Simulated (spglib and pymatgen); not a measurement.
**Sc11Ru4: one structure**

A powder of Sc$_{11}$Ru$_{4}$ is cubic.

Simulated powder pattern, Cu Kα, λ = 1.54184 Å (kinematic, ideal powder, no thermal factors, no anomalous dispersion; the 18 strongest lines at most, above 1 %, up to 2θ = 90°):

| 2θ (°) | I/Imax (%) |
|---|---|
| 23.06 | 40 |
| 26.69 | 11 |
| 32.85 | 3.5 |
| 34.90 | 23 |
| 38.11 | 100 |
| 40.52 | 3.7 |
| 45.02 | 33 |
| 52.63 | 5.0 |
| 54.99 | 12 |
| 58.64 | 3.8 |
| 60.41 | 12 |
| 62.15 | 6.3 |
| 68.87 | 18 |
| 70.09 | 3.5 |
| 73.31 | 4.1 |
| 73.70 | 12 |
| 81.52 | 5.1 |
| 86.13 | 16 |

Question: What lattice and cell parameters give these lines?

Answer: Centring F, a = b = c = 13.358 Å, α = β = γ = 90.00°. Lines: 23.06° (222), 26.69° (400), 32.85° (422), 34.90° (511)+(333), 38.11° (440), 40.52° (600)+(442), 45.02° (622), 52.63° (731)+(553), 54.99° (800), 58.64° (660)+(822), 60.41° (662), 62.15° (840), 68.87° (844), 70.09° (933)+(755), 73.31° (951)+(773), 73.70° (10 2 2)+(666), 81.52° (880), 86.13° (10 6 2). The structure behind the pattern has space group Fm-3m (No. 225); the lines alone need not fix it.

Structure: Materials Project mp-1194143, relaxed with DFT. Worked out with spglib and pymatgen to 0.01 Å.
